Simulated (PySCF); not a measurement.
Gas-phase reaction: 4 SiHI₃ + 3 Si ⇌ 3 SiI₄ + 4 SiH

Method: PySCF energies plus ideal-gas RRHO corrections (1 bar). † marks an energy on the PBE0/def2-TZVP geometry and frequencies. MP2 freezes the core. Open shells (unrestricted): Si (multiplicity 3, electronic degeneracy 9), SiH (multiplicity 2, electronic degeneracy 4); the rest are closed-shell singlets. Spin-orbit splitting is ignored; it lowers the true energy and changes the entropy of Si, SiH. B3LYP is the form with VWN-RPA correlation. I: scalar-relativistic def2 core potential, no spin-orbit coupling. MP2 isn't extrapolated to the basis-set limit; its ΔH°(298 K) is 151.0 kJ in def2-SVP and 134.3 kJ in def2-TZVPP. The harmonic model lacks anharmonicity and excited electronic states, which grow with temperature; levels with a mode under 35 cm⁻¹ are left out. Soft modes under 120 cm⁻¹ make the harmonic entropy rough for SiHI₃, SiI₄.

ΔH° and ΔS° at 298 K: B3LYP/def2-TZVP† 102 kJ, 28 J/K; HF/def2-TZVP† 219 kJ, 28 J/K; MP2/def2-SVP† 151 kJ, 28 J/K.

**Question.** With the heat capacities included, give log10 K (1 bar) at 500, 600, 1000, 1400, 2500 K from B3LYP/def2-TZVP†, HF/def2-TZVP†, MP2/def2-SVP†.

**Answer.** 
| T (K) | B3LYP/def2-TZVP† | HF/def2-TZVP† | MP2/def2-SVP† |
|---|---|---|---|
| 500 | -9.1 | -21.4 | -14.3 |
| 600 | -7.3 | -17.5 | -11.6 |
| 1000 | -3.8 | -9.9 | -6.3 |
| 1400 | -2.3 | -6.7 | -4.1 |
| 2500 | -0.9 | -3.3 | -1.9 |
